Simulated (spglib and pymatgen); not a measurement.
In$_{2}$Ag$_{2}$GeS$_{6}$: monoclinic, a = 12.4273 Å, b = 7.3895 Å, c = 12.4125 Å, α = 90.00°, β = 109.57°, γ = 90.00°.

### Question
Give the spacings of the planes (010) and (1 -1 0) and the angle between them.

### Answer
d(010) = 7.389 Å, d(1 -1 0) = 6.249 Å, angle between normals 147.7°; both lie in the zone [0 0 -1].

### Question
Compute d for (-1 3 3) and (1 -1 3) and their interplanar angle.

### Answer
d(-1 3 3) = 2.116 Å, d(1 -1 3) = 3.070 Å, angle between normals 88.7°; both lie in the zone [6 3 -1].

### Question
Give the spacings of the planes (323) and (213) and the angle between them.

### Answer
d(323) = 2.005 Å, d(213) = 2.648 Å, angle between normals 13.9°; both lie in the zone [3 -3 -1].

The structure is the DFT-relaxed one (GGA, GGA+U or r2SCAN) of Materials Project entry mp-560386. By spglib and pymatgen, symprec 0.01 Å.
